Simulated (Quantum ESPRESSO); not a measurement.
Band structure of MoN₂ (P1, 6 atoms in the cell).

```xyz
6
Lattice="4.3480 0.0000 0.0000 0.0000 4.3480 0.0000 0.0000 0.0000 2.7675" Properties=species:S:1:pos:R:3 pbc="T T T"
Mo     2.1500     2.2819     0.0330
Mo     0.0050    -0.0598    -0.0177
N      3.8693     1.6786     1.4192
N      0.4931     2.7114     1.4033
N      2.6009     3.7657     1.3182
N      1.7518     0.4923     1.3789
```

Method: PBEsol, GBRV 1.5 ultrasoft (PBESOL) pseudopotentials (plane waves; Quantum ESPRESSO).

Settings: ecutwfc = 40 Ry; ecutrho = 320 Ry; occupations = smearing; smearing = mp; degauss = 0.0036749 Ry; potentials = {Mo: mo_pbesol_v1.uspp.F.UPF, N: n_pbesol_v1.2.uspp.F.UPF}; K_POINTS = automatic 4 4 7 0 0 0; conv_thr = 1e-10 Ry; mixing_beta = 0.7.

The starting cell comes from a database of computed structures (which also holds hypothetical and non-ambient phases and stackings), without a prior relaxation at this level. Its atoms were displaced at random from the sites of space group no. 127. Spin polarisation is off.

Levels in eV from the Fermi level, bands 21 to 28:
```json
[
 {"point": "Γ", "21": "-2.99", "22": "-2.65", "23": "-2.28", "24": "-1.65", "25": "0.50", "26": "0.70", "27": "1.15", "28": "1.76"},
 {"point": "X", "21": "-2.15", "22": "-1.74", "23": "-1.37", "24": "-0.91", "25": "-0.66", "26": "-0.12", "27": "2.07", "28": "2.55"},
 {"point": "M", "21": "-1.06", "22": "-0.77", "23": "0.13", "24": "0.28", "25": "0.66", "26": "0.74", "27": "1.01", "28": "1.33"},
 {"point": "Z", "21": "-2.25", "22": "-1.85", "23": "0.65", "24": "0.93", "25": "2.07", "26": "2.11", "27": "2.21", "28": "2.60"},
 {"point": "R", "21": "-2.60", "22": "-1.66", "23": "-1.42", "24": "-0.64", "25": "2.06", "26": "2.50", "27": "2.68", "28": "2.99"},
 {"point": "A", "21": "-4.81", "22": "-4.49", "23": "-1.46", "24": "-1.25", "25": "2.39", "26": "2.44", "27": "3.25", "28": "3.37"}
]
```

Bands cross the Fermi level along this path, so the cell is metallic at this level.
